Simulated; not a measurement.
These are frozen-core CCSD(T)/cc-pVTZ // PBE0-D3(BJ)/def2-SVP values and carry that method's errors.

Input for the program:
```yaml
crystal:
  periodic: [false, false, false]
  atoms:
    - { symbol: Ga, position_ang: [-0.038947, -0.145147, 0.385707] }
    - { symbol: C, position_ang: [-0.861066, -1.825062, -0.288018] }
    - { symbol: H, position_ang: [-0.226235, -2.342253, -1.024033] }
    - { symbol: H, position_ang: [-1.8544, -1.66218, -0.734078] }
    - { symbol: H, position_ang: [-0.9975, -2.514142, 0.562392] }
    - { symbol: C, position_ang: [1.920376, -0.099298, 0.717985] }
    - { symbol: H, position_ang: [2.122404, -0.579467, 1.690221] }
    - { symbol: H, position_ang: [2.31688, 0.926206, 0.775834] }
    - { symbol: H, position_ang: [2.492431, -0.654575, -0.041381] }
    - { symbol: C, position_ang: [-1.197593, 1.201813, 1.277493] }
    - { symbol: H, position_ang: [-0.730977, 2.197954, 1.324333] }
    - { symbol: H, position_ang: [-1.37481, 0.878411, 2.317034] }
    - { symbol: H, position_ang: [-2.183473, 1.298193, 0.796897] }
    - { symbol: O, position_ang: [0.068632, 1.447449, -2.666954] }
    - { symbol: C, position_ang: [0.036047, 0.926827, -1.66984] }
basis:
  gaussian: { orbitals: cc-pVTZ }
correlation:
  method: ccsd_t
```

Output:

```
Functional definition: HF
1828 factors; integrals over basis functions are off by at most 1.3e-3 eV
mean field evaluation 1: about -58633.3955 eV, gradient 4.8e1 eV
mean field evaluation 2: about -58633.5734 eV, gradient 4.9e1 eV
mean field evaluation 4: about -58639.0738 eV, gradient 6.8e0 eV
mean field evaluation 8: about -58639.1857 eV, gradient 2.9e-1 eV
mean field evaluation 16: about -58637.4524 eV, gradient 2.8e1 eV
mean field -58639.18601604 eV, -2154.9503390215 hartree, gradient 1.4e-6 eV, S^2 0.000000; 0 other end points of the search recorded, 0 dependent functions left out
14 core orbitals not correlated
reference -58639.18601604 eV, -2154.9503390215 hartree; 22, 22 occupied and 283, 283 virtual orbitals, 1828 factors
second order -29.48006948 eV of doubles, -0.00000000 eV of singles
cycle   1  -29.67054437 eV  change   -1.9e-1 eV  update   1.4e-1
cycle   2  -30.52895723 eV  change   -8.6e-1 eV  update   4.2e-2
cycle   3  -30.72210295 eV  change   -1.9e-1 eV  update   2.1e-2
cycle   4  -30.71173724 eV  change    1.0e-2 eV  update   4.6e-3
cycle   5  -30.71244131 eV  change   -7.0e-4 eV  update   1.9e-3
cycle   6  -30.71267535 eV  change   -2.3e-4 eV  update   5.7e-4
cycle   7  -30.71243937 eV  change    2.4e-4 eV  update   3.3e-4
cycle   8  -30.71239056 eV  change    4.9e-5 eV  update   1.1e-4
cycle   9  -30.71242103 eV  change   -3.0e-5 eV  update   5.2e-5
perturbative correction -1.36487346 eV, -0.0501581746 hartree
Total energy: -58671.26331053 eV, -2156.1291578513 hartree
```

Cost: about 50 core-minutes (a rough figure).
